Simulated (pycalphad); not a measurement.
Source of the numbers: pycalphad with the COST 507 light-alloy database (1999); pressure 1 atm. The data set is of 1999 and partly superseded. Amounts are mole fractions of atoms.

Problem. Give the equilibrium state of Al-10.11Ta (wt.%) at 1025 K.

Solution. liquid, fraction 0.935, with 0.16 Ta wt.%; AL3M_D022, fraction 0.065, with 69.1 Ta wt.%.

Problem. Give the equilibrium state of Al-10.11Ta (wt.%) at 750 K.

Solution. fcc, fraction 0.935, with 0.14 Ta wt.%; AL3M_D022, fraction 0.065, with 69.1 Ta wt.%.

Database names, with the compositions (at.%) that they take in these runs: AL3M_D022: Al 75 Ta 25.
